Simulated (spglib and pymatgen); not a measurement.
**In2O3: a form to analyse**

Space group Pbca (No. 61); a = 5.527 Å, b = 5.704 Å, c = 15.970 Å, α = β = γ = 90.00°

```tsv
atom	site	symmetry	x	y	z
In	8c	1	0.0000	0.2040	0.0706
In	8c	1	0.0023	0.2581	0.3182
O	8c	1	0.1408	0.1232	0.2018
O	8c	1	0.2942	0.4769	0.3755
O	8c	1	0.3530	0.3422	0.0524
```

Problem. Which reflections appear in the electron diffraction pattern down [112]?

Solution. one of each Friedel pair, out to 0.81 1/Å (kinematic intensities, thin crystal, no double diffraction; above 0.5 % of the strongest):

```tsv
hkl	g (1/Å)	d (Å)	I (%)
1 1 -1	0.260	3.852	7.0
0 2 -1	0.356	2.808	2.7
2 -2 0	0.504	1.985	100
1 -3 1	0.560	1.787	20
1 3 -2	0.570	1.754	2.1
3 -1 -1	0.574	1.743	1.1
0 4 -2	0.712	1.404	1.2
2 4 -3	0.811	1.233	7.8
```

Coordinates from mp-1194571 of the Materials Project (computed, not measured). (spglib and pymatgen; tolerance 0.01 Å.)
